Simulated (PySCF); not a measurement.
Level of theory: PySCF with PBE-D3(BJ)/def2-TZVP // B3LYP-D3(BJ)/def2-TZVP. Gas-phase values, no solvent. One relaxed conformer stands for a flexible species; it need not be the lowest. Excitations are Tamm–Dancoff values on a coarser integration grid. The basis has no diffuse functions, so Rydberg states are missing or too high.

Reference species (SMILES): `O1[SiH2]O[SiH2][SiH2]1` (neutral, multiplicity 1).

```json
{
  "HOMO": "-6.74 eV",
  "T1 excitation (TDA)": "4.77 eV"
}
```

Changed species: `O[SiH2][Si@@H]1O[SiH2]1` (H–O–Si–Si torsion 178°, O–Si–Si–Si torsion -139°).

Predict the effect on the HOMO and T1 excitation (TDA).

the HOMO goes up by 0.97 eV, to -5.77 eV; the T1 excitation (TDA) falls by 1.54 eV, to 3.23 eV.
